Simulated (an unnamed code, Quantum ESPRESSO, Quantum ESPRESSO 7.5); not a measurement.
# 1T-ZnBrI, 1 layer: biaxial strain by an ASE script

How do the band edges of 1T-ZnBrI, 1 layer move against the vacuum when the sheet is stretched?

Main program and level: Quantum ESPRESSO 7.5; plane-wave DFT, PBE, GBRV ultrasoft pseudopotentials (geometry by the unnamed code with PAW datasets; geometry under PBE).

### 1. The starting structure

The cell holds 3 atoms: 1 I, 1 Zn and 1 Br. Its edges and angles: a = 3.707 Å, b = 3.707 Å, c = 17.459 Å, α = 90.0°, β = 90.0°, γ = 120.0°. It derives from ZnBrI. Vacuum lies along c.

This sheet is a model structure: its symmetry is held, and its stability is not tested here.

### 2. Relaxation with the unnamed code

The geometry comes first, from a plane-wave PAW code, so that the later runs on this slab share one structure.

The input, input.yaml:

```yaml
crystal:
  lattice:
    - [3.707297, 0.0, 0.0]
    - [-1.8536485, 3.2106133814, 0.0]
    - [0.0, 0.0, 17.4591155475]
  atoms:
    - { symbol: I, position: [0.6666666667, 0.3333333333, 0.4295750251] }
    - { symbol: Zn, position: [0.0, 0.0, 0.5109484369] }
    - { symbol: Br, position: [0.3333333333, 0.6666666667, 0.5704249749] }
kpoints:
  mp_grid: { grid: [12, 12, 1] }
hamiltonian:
  xc: pbe
scf:
  occupations: { method: fermi_dirac, width: 0.05 }
  convergence: { dr2_threshold: 1.0e-08 }
efield:
  axis: 3
  dipole_correction: true
  ramp_position: 0.97
  ramp_width: 0.04
relax:
  f_tol: 0.01
  cell: { fix: [c, alpha, beta] }
output:
  write_potential: true
  write_density: true
  volumetric_format: npy
```

On the command line:

```bash
$ dft run input.yaml --threads 4 --pin off --max-ram 8192MiB --backend cpu --events-out ev --progress --plain --runs-dir out
```

Numbers of over 12 decimals in the logs are rounded to 6 here.

Log:

```text
Warning: relax.cell: scf.convergence.dr2_threshold = 1e-8 eV is looser than the 3e-10 eV advised for a relaxation that steers and ends on the stress (1e-10 eV for each atom of the cell: 3). What an SCF threshold leaves in a stress goes as its square root, and in the free energy as the threshold itself, and one threshold admits the most on a small cell: [figures from the program's tests cut] Set scf.convergence.dr2_threshold to 3e-10 eV or tighter. The threshold is an SCF's pass mark: one that does not reach it within its budget of iterations ends unconverged, or closes short of it on a stop that the run arms, and scf.convergence.dr2_threshold's page says what that costs each kind of run
Engine: dft, aarch64-unknown-linux-gnu
Pseudopotentials: kind: paw
Pseudopotential: I, paw, valence charge 17, recommended cutoff 420 eV (normal), I.paw
Pseudopotential: Zn, paw, valence charge 12, recommended cutoff 420 eV (normal), Zn.paw
Pseudopotential: Br, paw, valence charge 7, recommended cutoff 420 eV (normal), Br.paw
Functional definition: PBE
  parameter kappa = 0.804
  parameter beta = 0.066725
  exchange = pbe_x(kappa = kappa, mu = beta*pi^2/3)
  correlation = pbe_c(beta = beta)
Crystal: 3 atoms, lattice volume = 207.811 Å³
Basis set: ecut = 420 eV, 4103 PW (Γ), exchange–correlation on 50×50×240 points (8 copies of the dense FFT grid, shifted against one another)
Bands: 22, of which v1, the nominal top of the filled ones, is band 18 counted from 1 (17 counted from 0)
Symmetry: 6 space group operations
Space group: P3m1 (ITA 156), of the structure as read, at distance tolerance 5.9e-5 Å
k-points: 19 of 144 (time reversal used)
Non-local potential: I, projectors of the file, l = 0: 2, l = 1: 2, l = 2: 2, l = 3: 2
Non-local potential: Zn, projectors of the file, l = 0: 2, l = 1: 2, l = 2: 3, l = 3: 1
Non-local potential: Br, projectors of the file, l = 0: 2, l = 1: 2, l = 2: 2
PAW form: soft (Blöchl's): semilocal exchange-correlation on the pseudo side does not see the compensation charge
PAW one-centre angular grid: I, 590 points (default); XC on 64 Gauss nodes
PAW one-centre angular grid: Zn, 590 points (default); XC on 64 Gauss nodes
PAW one-centre angular grid: Br, 110 points (default); XC on 64 Gauss nodes
Initial density: superposition of atomic densities (neutral atoms: chi_scale 0, normalization atom), corrected by the library's trained network
Initial wavefunctions: pseudopotential atomic-orbital guess
Functional: x = pbe(κ = 0.804, μ = 0.219515), c = pbe(β = 0.066725)
SCF iter   1: F=—  HF=-13615.247816 eV  |F-HF|=—  |Δ(HF+E_count)|=         —  Δρ=1.40e-3  dr2=7.43e-3  ethr=1.77e-3  p=0.056 e·Å  D=4.89e-2 V/Å  ΔV_dip=-0.85 eV  dr2_dipole=3.36e-3  V_vac-E_F(+/−)=4.11/4.96 eV  ⟨swp⟩=11.7  Hψ=2951  notcnv=0
efield: sawtooth ramp at fractional position 0.9700 (set: `efield.ramp_position`, or a place that a band, a saddle search or an elastic batch's reference lends), width 0.0400; the density the first Hamiltonian is built on has a dipole p = 0.056 e·Å; the dipole correction subtracts the counter field D = 4.89e-2 V/Å, which shifts the + side's vacuum level by -0.85 eV against the − side's; the planar-averaged density in the ramp window peaks in size at 5.8e-5 e/Å³
preconditioner: auto → Resta (q_TF=auto, 2.037 Å⁻¹)  ε∞=2.2  [insulator: Δε(μ)=2.427 eV  Ē_g=11.775 eV  σ=0.050 eV  W_gap=1.00  n_scr=28 (ndim 8)  ℏωp=13.1 eV  f_vac=0.651  D(μ)=0.00/eV (n_scr^D=0)  ε∞_Penn≈2.2  vacuum switching on, ρ_ref=1.0e-2 e/Å³]
SCF iter   2: F=—  HF=-13615.247540 eV  |F-HF|=—  |Δ(HF+E_count)|=   2.76e-4  Δρ=6.31e-4  dr2=1.06e-3  ethr=2.06e-5  p=0.031 e·Å  D=2.66e-2 V/Å  ΔV_dip=-0.46 eV  dr2_dipole=7.50e-5  V_vac-E_F(+/−)=4.29/4.76 eV  ⟨swp⟩=3.2  Hψ=1137  notcnv=0
SCF iter   3: F=—  HF=-13615.247812 eV  |F-HF|=—  |Δ(HF+E_count)|=   2.72e-4  Δρ=4.61e-4  dr2=3.88e-4  ethr=2.94e-6  p=0.025 e·Å  D=2.17e-2 V/Å  ΔV_dip=-0.38 eV  dr2_dipole=2.16e-5  V_vac-E_F(+/−)=4.29/4.67 eV  ⟨swp⟩=2.5  Hψ=740  notcnv=0
SCF iter   4: F=—  HF=-13615.248016 eV  |F-HF|=—  |Δ(HF+E_count)|=   2.04e-4  Δρ=2.02e-4  dr2=6.93e-5  ethr=1.08e-6  p=0.021 e·Å  D=1.81e-2 V/Å  ΔV_dip=-0.32 eV  dr2_dipole=1.96e-5  V_vac-E_F(+/−)=4.31/4.62 eV  ⟨swp⟩=2.5  Hψ=749  notcnv=0
SCF iter   5: F=—  HF=-13615.248020 eV  |F-HF|=—  |Δ(HF+E_count)|=   3.92e-6  Δρ=5.17e-5  dr2=6.84e-6  ethr=1.92e-7  p=0.018 e·Å  D=1.56e-2 V/Å  ΔV_dip=-0.27 eV  dr2_dipole=1.79e-7  V_vac-E_F(+/−)=4.32/4.59 eV  ⟨swp⟩=2.4  Hψ=723  notcnv=0
SCF iter   6: F=—  HF=-13615.248037 eV  |F-HF|=—  |Δ(HF+E_count)|=   1.70e-5  Δρ=2.56e-5  dr2=5.72e-6  ethr=1.90e-8  p=0.018 e·Å  D=1.58e-2 V/Å  ΔV_dip=-0.28 eV  dr2_dipole=1.66e-6  V_vac-E_F(+/−)=4.32/4.59 eV  ⟨swp⟩=2.7  Hψ=786  notcnv=0
SCF iter   7: F=—  HF=-13615.248036 eV  |F-HF|=—  |Δ(HF+E_count)|=   1.34e-6  Δρ=7.23e-6  dr2=1.60e-7  ethr=1.59e-8  p=0.018 e·Å  D=1.55e-2 V/Å  ΔV_dip=-0.27 eV  dr2_dipole=3.68e-8  V_vac-E_F(+/−)=4.32/4.59 eV  ⟨swp⟩=3.0  Hψ=783  notcnv=0
SCF iter   8: F=—  HF=-13615.248036 eV  |F-HF|=—  |Δ(HF+E_count)|=   5.13e-8  Δρ=2.95e-6  dr2=4.92e-8  ethr=4.45e-10  p=0.018 e·Å  D=1.55e-2 V/Å  ΔV_dip=-0.27 eV  dr2_dipole=9.53e-9  V_vac-E_F(+/−)=4.32/4.59 eV  ⟨swp⟩=2.3  Hψ=811  notcnv=0
SCF iter   9: F=-13615.248036 eV  HF=-13615.248036 eV  |F-HF|=6.31e-9  |Δ(HF+E_count)|=   1.79e-9  Δρ=5.22e-7  dr2=6.58e-10  ethr=2.78e-11  p=0.018 e·Å  D=1.55e-2 V/Å  ΔV_dip=-0.27 eV  dr2_dipole=7.09e-11  V_vac-E_F(+/−)=4.32/4.59 eV  ⟨swp⟩=8.4  Hψ=3292  notcnv=0
SCF 1 converged in 9 iterations: F = -13615.248036 eV  dr2 = 6.58e-10
  greatest PAW one-centre occupation: 0.999 electrons in one spin orbital (limit 2), on the I atom at site 0 (counted from 0), in its partial waves of l = 2
relax step   1: F+E_penalty+E_count = -13615.24803563 eV  Δ(F+E_penalty+E_count) = +0.000e0 eV  max|allowed force component| = 4.432e0 eV/Å  Δτ_max = 0.0000 Å  P = +8.156 GPa  Ω = 207.811 Å³  fix = [c, alpha, beta]  reactions: c +7.960 GPa  (9 SCF iters, accepted)
Crystal: 3 atoms, lattice volume = 212.833 Å³
Basis set: ecut = 420 eV, 4175 PW (Γ), exchange–correlation on 50×50×240 points (8 copies of the dense FFT grid, shifted against one another)
Initial density: handed on by an earlier stage of this run
Initial wavefunctions: those handed on with the density
iter 1 solved again at ethr=9.46e-5 eV; its pass at ethr=3.10e-3 eV (dr2=3.40e-2 eV) is discarded
[...]
relax step   5: F+E_penalty+E_count = -13616.99111927 eV  Δ(F+E_penalty+E_count) = -7.524e-3 eV  max|allowed force component| = 6.184e-2 eV/Å  Δτ_max = 0.0270 Å  P = -0.013 GPa  Ω = 238.030 Å³  energy of the carried Pulay correction = -4.272e-3 eV  fix = [c, alpha, beta]  reactions: c -0.008 GPa  (8 SCF iters, accepted)
[...]
relax step   6: F+E_penalty+E_count = -13616.99147126 eV  Δ(F+E_penalty+E_count) = -3.520e-4 eV  max|allowed force component| = 2.805e-3 eV/Å  Δτ_max = 0.0065 Å  P = +0.005 GPa  Ω = 237.853 Å³  energy of the carried Pulay correction = -4.249e-3 eV  fix = [c, alpha, beta]  reactions: c +0.011 GPa  (7 SCF iters, accepted)
Basis set: ecut = 420 eV, 4679 PW (Γ), exchange–correlation on 54×54×240 points (8 copies of the dense FFT grid, shifted against one another)
Initial wavefunctions: pseudopotential atomic-orbital guess (no wavefunctions were taken with the density)
iter 1 solved again at ethr=6.54e-6 eV; its pass at ethr=3.10e-3 eV (dr2=2.36e-3 eV) is discarded
SCF iter   1: F=—  HF=-13616.967479 eV  |F-HF|=—  |Δ(HF+E_count)|=         —  Δρ=7.76e-4  dr2=4.45e-5  ethr=6.54e-6  p=-0.029 e·Å  D=-2.20e-2 V/Å  ΔV_dip=0.38 eV  dr2_dipole=4.42e-7  V_vac-E_F(+/−)=5.23/4.85 eV  ⟨swp⟩=3.0  Hψ=3775  notcnv=0
efield: sawtooth ramp at fractional position 0.9700 (set: `efield.ramp_position`, or a place that a band, a saddle search or an elastic batch's reference lends), width 0.0400; the density the first Hamiltonian is built on has a dipole p = -0.029 e·Å; the dipole correction subtracts the counter field D = -2.20e-2 V/Å, which shifts the + side's vacuum level by +0.38 eV against the − side's; the planar-averaged density in the ramp window peaks in size at 1.1e-5 e/Å³
eigensolver tolerance schedule: the retry pair's looser diagonalisation over-reported the residual by 51.95 of it (diagonalisation noise at 0.12 of the residual, at the tolerance the schedule requests for it); recorded, not acted on — ethr = c·dr2/N_el stays at c = 1.0e-1
preconditioner: auto → Resta (q_TF=auto, 1.992 Å⁻¹)  ε∞=2.3  [insulator: Δε(μ)=2.195 eV  Ē_g=10.685 eV  σ=0.050 eV  W_gap=1.00  n_scr=40 (ndim 8)  ℏωp=12.3 eV  f_vac=0.624  D(μ)=0.00/eV (n_scr^D=0)  ε∞_Penn≈2.3  vacuum switching on, ρ_ref=8.3e-3 e/Å³]
SCF iter   2: F=—  HF=-13616.985654 eV  |F-HF|=—  |Δ(HF+E_count)|=   1.82e-2  Δρ=3.97e-4  dr2=1.81e-5  ethr=1.24e-7  p=-0.029 e·Å  D=-2.18e-2 V/Å  ΔV_dip=0.38 eV  dr2_dipole=1.07e-7  V_vac-E_F(+/−)=5.24/4.85 eV  ⟨swp⟩=3.2  Hψ=856  notcnv=0
SCF iter   3: F=—  HF=-13616.993094 eV  |F-HF|=—  |Δ(HF+E_count)|=   7.44e-3  Δρ=1.25e-4  dr2=3.13e-6  ethr=5.02e-8  p=-0.029 e·Å  D=-2.19e-2 V/Å  ΔV_dip=0.38 eV  dr2_dipole=4.50e-8  V_vac-E_F(+/−)=5.23/4.85 eV  ⟨swp⟩=2.7  Hψ=748  notcnv=0
SCF iter   4: F=—  HF=-13616.994172 eV  |F-HF|=—  |Δ(HF+E_count)|=   1.08e-3  Δρ=2.51e-5  dr2=3.92e-7  ethr=8.69e-9  p=-0.029 e·Å  D=-2.19e-2 V/Å  ΔV_dip=0.38 eV  dr2_dipole=4.05e-8  V_vac-E_F(+/−)=5.23/4.85 eV  ⟨swp⟩=2.1  Hψ=677  notcnv=0
SCF iter   5: F=—  HF=-13616.994219 eV  |F-HF|=—  |Δ(HF+E_count)|=   4.68e-5  Δρ=6.01e-6  dr2=7.57e-8  ethr=1.09e-9  p=-0.029 e·Å  D=-2.20e-2 V/Å  ΔV_dip=0.38 eV  dr2_dipole=2.45e-10  V_vac-E_F(+/−)=5.23/4.85 eV  ⟨swp⟩=2.4  Hψ=712  notcnv=0
SCF iter   6: F=-13616.994224 eV  HF=-13616.994224 eV  |F-HF|=4.81e-7  |Δ(HF+E_count)|=   4.60e-6  Δρ=1.68e-6  dr2=9.37e-9  ethr=2.78e-11  p=-0.029 e·Å  D=-2.20e-2 V/Å  ΔV_dip=0.38 eV  dr2_dipole=6.61e-10  V_vac-E_F(+/−)=5.23/4.85 eV  ⟨swp⟩=11.2  Hψ=3414  notcnv=0
SCF 7 converged in 6 iterations: F = -13616.994224 eV  dr2 = 9.37e-9
relax step   7: F+E_penalty+E_count = -13616.99422434 eV  Δ(F+E_penalty+E_count) = -2.753e-3 eV  max|allowed force component| = 1.643e-3 eV/Å  Δτ_max = 0.0000 Å  P = -0.001 GPa  Ω = 237.853 Å³  fix = [c, alpha, beta]  reactions: c +0.002 GPa  stress off target by 2.00e-3 GPa on what of the cell is left free  SCF on the basis re-selected at this cell (its energy is not comparable with the rows above)  (6 SCF iters)
basis re-selected at this cell: Δ(F+E_penalty+E_count) = -2.753e-3 eV, ΔP = -0.006 GPa vs the last step (what re-selecting the basis moved, of the pressure what is left beyond the Pulay correction that the steps carried, after the strain that the cell walked since its last selection, with what the two solves' SCF thresholds leave and, on support functions, any second-order correction that the steps lacked; it is no measure of the basis error at this ecutwfc). The dense FFT grid was sized anew with the basis: this SCF ran on 27×27×120 points, the steps before it on 25×25×120, so part of this shift can come from that change (see relax.cell in the input reference). [rest of the remark cut]
WARN: The input density's exchange-correlation potential varies sharply where the density is thin. Do not read a vacuum level from v_tot or v_xc, or from such a field of the output density. On a cell that repeats whose density bears no net charge and no dipole along the vacuum's axis use v_es (v_loc + v_h of the components); under efield.dipole_correction with no amplitude use v_es + v_field, which holds any external [...]
SCF converged after 6 iterations
Free energy (F): -13616.994224 eV
Harris-Foulkes:  -13616.994224 eV  (|F-HF|=4.81e-7)
Internal energy: -13616.994224 eV  (E = F + TS)
E sigma→0 (E₀):  -13616.994224 eV
Fermi energy:    -0.910224 eV
Dipole field:    D = -0.022059 V/Å  (p = -0.028995 e·Å, saw-weighted, corrected)
Work function:   Φ+ = 5.2339 eV   Φ− = 4.8488 eV
Levels:          The Fermi level and band energies are counted from a zero that moves with the ramp; work functions are not
--- Per-component energies (eV) ---
  E_band       = -651.444824
  E_kinetic    = 451.513614
  E_local      = -17689.438723  (includes V_loc(G=0)·N_el)
  E_nonlocal   = 597.295242
  E_hartree    = 8551.310681
  E_xc         = -527.435003
  E_vxc        = -281.161825  (∫ρ·V_xc dr)
  E_paw        = -8894.893860  (= ΣΔE_a)
  E_vpaw       = -832.117212  (= ΣTr[D̂ρ^β])
  E_aug_tail   = -0.000357  (compensation charges beyond the density's cutoff)
  E_efield     = 0.000320  (sawtooth field / dipole correction)
  E_vefield    = -0.151658  (∫n·V_field dr)
  E_ewald      = 3894.653863
  E_smearing   = -0.000000  (= −TS)
  E_closure    = 0.000000  (closes the sum)
  Σ components = -13616.994224   (vs F -13616.994224, Δ=0.00e0)
--- Forces (eV/Å), atoms counted from 1 ---
  atom   1  I      0.00000000     0.00000000    -0.00158500
  atom   2  Zn     0.00000000     0.00000000     0.00164451
  atom   3  Br     0.00000000    -0.00000000    -0.00005519
  max |Σ_I F_I| component: 4.32e-6 eV/Å
--- Stress (GPa, compression-positive) ---
       -0.001996      -0.000000       0.000000
        0.000000      -0.001996       0.000000
        0.000000       0.000000       0.001624
  P = ⅓ Tr σ = -0.0008 GPa (-0.008 kbar)
--- Band table (eV; the first three rows and the last of 19) ---
  k-point 0: bands = [... 14 lower, -3.2149, -3.2149, -2.0155, -2.0155, 0.5529, 2.6330, 3.5965, 3.9824]
  k-point 1: bands = [... 14 lower, -3.2806, -3.2322, -2.3596, -2.0623, 0.7859, 2.9384, 3.5633, 3.9868]
  k-point 2: bands = [... 14 lower, -3.4547, -3.1717, -3.0476, -2.1803, 1.1263, 3.0775, 3.7724, 4.1993]
  k-point 18: bands = [... 14 lower, -5.0501, -4.6651, -3.2454, -2.8993, 0.9738, 4.0989, 4.8355, 5.5992]
--- Relaxed structure (6 steps of the walk, 6 accepted, 1 SCFs on fresh bases) ---
  F+E_penalty+E_count = -13616.99422434 eV   max|allowed force component| = 1.643e-3 eV/Å   (the final SCF, on the basis selected at the relaxed cell)
  cell:  # Å, volume = 237.8531 Å³
    - [3.966231, 0, 0]
    - [-1.983115, 3.434857, 0]
    - [0, 0, 17.4591155475]
  atoms:
    - { symbol: I, position: [0.666667, 0.333333, 0.412869] }
    - { symbol: Zn, position: [-1.0818414211116412e-18, 0, 0.507845] }
    - { symbol: Br, position: [0.333333, 0.666667, 0.590235] }
```

Elapsed: 13 s, on 4 threads of Arm Neoverse V2, shared host; peak memory 0.54 GiB.

Step by step:

```tsv
step	energy less that of the first step (eV)	largest force component (eV/Å)	pressure (GPa)	volume (Å³)
1	0.0000	4.4323	8.16	207.81
2	-1.2632	2.0224	3.73	212.83
3	-1.6535	0.7661	1.35	224.44
4	-1.7356	0.2204	0.32	233.77
5	-1.7431	0.0618	-0.01	238.03
6	-1.7434	0.0028	0.01	237.85
7*	-1.7462	0.0016	0.00	237.85
```

Relaxation steps marked * repeat the geometry before them on a plane-wave basis chosen anew for their cell, so energy and pressure can jump there.

```tsv
cell as run	before	after	change
a (Å)	3.707	3.966	+7.0 %
b (Å)	3.707	3.966	+7.0 %
```

The atoms that moved most (Å, along periodic axes as changes of fractional coordinates times the final cell, across vacuum about the mean position):

```tsv
atom	dx	dy	dz	length
Br3	0.000	0.000	0.346	0.346
I1	0.000	0.000	-0.292	0.292
Zn2	0.000	0.000	-0.054	0.054
```

The relaxed structure:

```xyz
3
Lattice="3.9662 0.0000 0.0000 -1.9831 3.4349 0.0000 0.0000 0.0000 17.4591" Properties=species:S:1:pos:R:3
I     1.9831    1.1450    7.2083
Zn    0.0000    0.0000    8.8665
Br    0.0000    2.2899   10.3050
```

This step gave:

| Item | Value |
| --- | --- |
| free energy | -13616.9942 eV |
| Fermi energy | -0.9102 eV |
| gap by band count | 2.197 eV |
| symmetry operations | 6 |
| dipole along the normal | -0.02900 e·Å |
| vacuum level at the upper face over a Fermi level inside the gap | 5.234 eV |
| vacuum level at the lower face over a Fermi level inside the gap | 4.849 eV |

(Continued in part 2 of 2.)

[Logs are printed without paths, hosts, clocks, repeated set-up lines and the standing remarks that a program may print on its own settings, such as how far it seeks lower states.]

[Hosts, paths, dates, database ids (printed as entryN), source tags and the programs' standing remarks are cut or masked in the printed files.]

[Maps of the electrostatic potential energy from the unnamed code leave out the sawtooth potential of an applied field or a dipole correction, so their vacuum need not be flat; planar profiles and work functions include it.]
